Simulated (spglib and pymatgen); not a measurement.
Space group I4₁/amd, origin choice 1 (No. 141); a = 4.046 Å, b = 4.046 Å, c = 8.415 Å, α = 90.00°, β = 90.00°, γ = 90.00°

```tsv
atom	site	symmetry	x	y	z
Li	4b	-4m2	0.0000	0.0000	0.5000
Ti	4a	-4m2	0.0000	0.0000	0.0000
O	8e	2mm.	0.0000	0.0000	0.2498
```

In the conventional cell, repeated periodically, the O atom at (0.0000, 0.0000, 0.2498) of the first cell is replaced by Sc; no atom relaxes.

Give the symmetry of the changed crystal and its independent sites.

Orthorhombic, point group mm2 (order 4, from 16), Pearson symbol oP16. Geometry alone; nothing is said of energy. Sites in one of the equivalent settings:

Space group Pmm2 (No. 25); a = b = 4.046 Å, c = 8.415 Å, α = β = γ = 90.00°

| atom | site | symmetry | x | y | z |
|---|---|---|---|---|---|
| Li | 1d | mm2 | 0.5000 | 0.5000 | 0.0000 |
| Li | 1c | mm2 | 0.5000 | 0.0000 | 0.2500 |
| Ti | 1a | mm2 | 0.0000 | 0.0000 | 0.0000 |
| Ti | 1b | mm2 | 0.0000 | 0.5000 | 0.2500 |
| Sc | 1a | mm2 | 0.0000 | 0.0000 | 0.2498 |
| O | 1b | mm2 | 0.0000 | 0.5000 | 0.4998 |
| O | 1b | mm2 | 0.0000 | 0.5000 | 0.0002 |
| O | 1d | mm2 | 0.5000 | 0.5000 | 0.2502 |
| Li | 1a | mm2 | 0.0000 | 0.0000 | 0.5000 |
| Li | 1b | mm2 | 0.0000 | 0.5000 | 0.7500 |
| Ti | 1d | mm2 | 0.5000 | 0.5000 | 0.5000 |
| Ti | 1c | mm2 | 0.5000 | 0.0000 | 0.7500 |
| O | 1d | mm2 | 0.5000 | 0.5000 | 0.7498 |
| O | 1c | mm2 | 0.5000 | 0.0000 | 0.9998 |
| O | 1c | mm2 | 0.5000 | 0.0000 | 0.5002 |
| O | 1a | mm2 | 0.0000 | 0.0000 | 0.7502 |

Coordinates from mp-38280 of the Materials Project (computed, not measured). Analysis: spglib and pymatgen, 0.01 Å.
